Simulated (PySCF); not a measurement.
Gas-phase reaction: 2 Si₂H₅ + C₄H₈ (isobutene) = 2 Si₂H₆ + 2 C₂H₃ (vinyl)

Method: PySCF energies plus ideal-gas RRHO corrections (1 bar). † marks an energy on the PBE0/def2-TZVP geometry and frequencies. Open shells (unrestricted): Si₂H₅ (multiplicity 2), C₂H₃ (vinyl) (multiplicity 2); the rest are closed-shell singlets. B3LYP is the form with VWN-RPA correlation. Si₂H₅: computed as isolated molecules; such fragments, hydroxides, amides, oligomers or adducts are transient or little studied in the gas. The harmonic model lacks anharmonicity and excited electronic states, which grow with temperature; levels with a mode under 35 cm⁻¹ are left out. Internal rotation in Si₂H₅, C₄H₈ (isobutene), Si₂H₆ is treated as a harmonic vibration of one conformer, which makes the entropy rough.

```tsv
level	ΔE electronic, kJ	ΔH°(298 K), kJ	ΔS°(298 K), J/K	ΔG°(1000 K), kJ
B3LYP/def2-TZVP†	313	277	142	133
M06-2X/def2-TZVP†	354	318	142	173
PBE0/def2-QZVP†	357	321	142	177
PBE0/def2-SVP†	376	340	142	195
r2SCAN/def2-TZVP†	340	303	142	159
ωB97X-V/def2-TZVP†	342	305	142	161
```
ΔH° is lowest at B3LYP/def2-TZVP† and highest at PBE0/def2-SVP†. No reference value is set beside these.
